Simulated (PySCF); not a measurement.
FH₅O₂Si₂, SMILES O[Si@@H](F)O[SiH3]. Heavy atoms are numbered as in [OH:1][Si@@H:2]([F:3])[O:4][SiH3:5]. Hydrogens are named by the atom that carries them.

The structure is a stationary point at B3LYP-D3(BJ)/def2-SVP. The structure was generated by enumeration; whether it is a known compound was not checked. One conformer was computed; it need not be the lowest.

Computed with PBE/pcSseg-1 run with PySCF.

GIAO shieldings, no solvent; atoms alike by connectivity are averaged. δ = σ(ref) − σ: ¹⁷O against H2O (σ = 334.3 ppm); ²⁹Si against TMS (σ = 335.4 ppm); ¹⁹F against CFCl3 (σ = 133.6 ppm); ¹H against TMS (σ = 31.49 ppm), references at their B3LYP-D3(BJ)/def2-TZVP geometries, non-relativistic.

```
atoms       nucleus  count  δ (ppm)
----------  -------  -----  -------
O1 (OH)         ¹⁷O      1     71.8
O4              ¹⁷O      1     58.2
Si5 (SiH3)     ²⁹Si      1        ?
Si2 (SiH)      ²⁹Si      1    -58.6
F3              ¹⁹F      1        ?
H on Si5         ¹H      3     5.48
H on Si2         ¹H      1        ?
H on O1          ¹H      1        ?
```

Question: Some entries are withheld; supply them. (Estimate from the structure and the level; the computed values follow.)

Answer: 
- H on Si2, δ (ppm): 4.72
- Si5 (SiH3), δ (ppm): -38.2
- F3, δ (ppm): -157.9
- H on O1, δ (ppm): 2.56
